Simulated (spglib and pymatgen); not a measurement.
```cif
data_B16Gd8Os16
_chemical_formula_sum 'Gd8 B16 Os16'
_space_group_name_H-M_alt 'Fddd :1'
_space_group_IT_number 70
_space_group_name_Hall 'F 2 2 -1d'
_cell_length_a 6.68164
_cell_length_b 8.96536
_cell_length_c 9.84614
_cell_angle_alpha 90.000
_cell_angle_beta 90.000
_cell_angle_gamma 90.000
loop_
_atom_site_label
_atom_site_type_symbol
_atom_site_symmetry_multiplicity
_atom_site_Wyckoff_symbol
_atom_site_fract_x
_atom_site_fract_y
_atom_site_fract_z
_atom_site_occupancy
Gd1 Gd 8 a 0.00000 0.00000 0.00000 1
B1 B 16 f 0.00000 0.31090 0.00000 1
Os1 Os 16 g 0.00000 0.00000 0.36160 1
```

Describe the stacking of atomic layers parallel to (110) and the surface mesh of an ideal cut.

Surface mesh 5.591 Å × 9.846 Å, angle 90.0°, area 55.05 Å². The stacking repeats (up to a lateral shift) every 2.679 Å. Layers (atoms within 0.1 Å grouped), per mesh:

```json
[
 {"layer": "1", "height (Å)": "0.00", "atoms": "B2", "gap to next (Å)": "0.65"},
 {"layer": "2", "height (Å)": "0.65", "atoms": "B2", "gap to next (Å)": "1.01"},
 {"layer": "3", "height (Å)": "1.67", "atoms": "Gd2 Os4", "gap to next (Å)": "1.01"}
]
```

Coordinates from mp-1079837 of the Materials Project (computed, not measured). Worked out with spglib and pymatgen to 0.01 Å.
